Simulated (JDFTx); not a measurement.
```yaml
surface: Hf2Hg(101), Hf outermost, slab composition Hf6Hg2
bulk: Hf2Hg, I4/mmm, lattice of mp-1018154 (not re-optimised)
slab: 8 atoms in 8 planes, 1x1, 7.5 Å between the outermost planes
in-plane cell: 3.330 × 6.261 Å, 20.10 Å²
cell_height: 23.5 Å
sampling: 6×6×1 k mesh, Fermi smearing 0.01 Ha, no spin polarisation
```

Whether this polymorph is the ambient one wasn't checked. Neither spin polarisation nor a larger cell was tried.

Computed with JDFTx (a modified build): PBE, GBRV ultrasoft potentials, plane waves to 20/100 Ha. Vacuum. The outer atoms relax from bulk positions, keeping the cell's symmetry; the lattice is not PBE's own optimum in this code, and that strain can shift the moves by a few hundredths of an ångström. Input:

```
lattice \
  6.2929391731 -3.1464695865 0.0000000000 \
  0.0000000000 11.4059333351 0.0000000000 \
  0.0000000000 0.0000000000 44.4085639287
coords-type Lattice
ion Hf 0.9438296620 0.8876593230 -0.1587805240 1
ion Hf 0.6375938120 0.2751876240 -0.1136333690 0
ion Hf 0.0199297950 0.0398595900 -0.0225735770 0
ion Hf 0.7136939450 0.4273878910 0.0225735770 0
ion Hf 0.0960299290 0.1920598570 0.1136333690 0
ion Hf 0.7897940790 0.5795881580 0.1587805240 1
ion Hg 0.3287618040 0.6575236070 -0.0681034730 0
ion Hg 0.4048619370 0.8097238740 0.0681034730 0
ion-species pseudo/hf_pbe_v1.upf
ion-species pseudo/hg_pbe_v1.upf
elec-cutoff 20 100
elec-ex-corr gga-PBE
coulomb-interaction Slab 001
coulomb-truncation-embed 0 0 0
kpoint-folding 6 6 1
elec-smearing Fermi 0.01
lcao-params 10
elec-n-bands 63
electronic-scf nIterations 100 energyDiffThreshold 1e-07
ionic-minimize nIterations 10 energyDiffThreshold 1e-5 knormThreshold 4e-4
dump-name vac.$VAR
dump End State Ecomponents EigStats BandEigs Forces ElecDensity IonicPositions Fillings Kpoints Dtot
```

**Question.** How far do the free atoms of the upper face move along the normal, and how much energy is released?

**Answer.** Hf (atom 6) -0.12 Å (positive: outward). The free energy falls by 0.088 eV per cell, 35 mJ/m².
